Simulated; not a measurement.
Species: ScI (charge 0, singlet). SMILES: [Sc][I]
Coordinates optimised at B3LYP-D3(BJ)/def2-TZVP:
```
Sc
I 1 2.6101
```

Parts of the frozen-core correlation energy in def2-SVP (hartree). Frozen orbitals: 18; correlated occupied orbitals by spin: 5 and 5; virtual: 34 and 34. Spin-orbit coupling is left out. In def2 rows, elements after Kr have scalar-relativistic effective core potentials. The restricted reference is unstable.

| term | value |
|---|---|
| reference (HF) | -1056.33670 |
| MP2 opposite-spin | -0.10546 |
| MP2 same-spin | -0.03501 |
| CCSD correlation | -0.16418 |
| (T) | -0.00629 |
| CCSDT minus CCSD(T) | -0.00102 |
| T1 diagnostic | 0.022 |
| largest doubles amplitude | 0.210 |
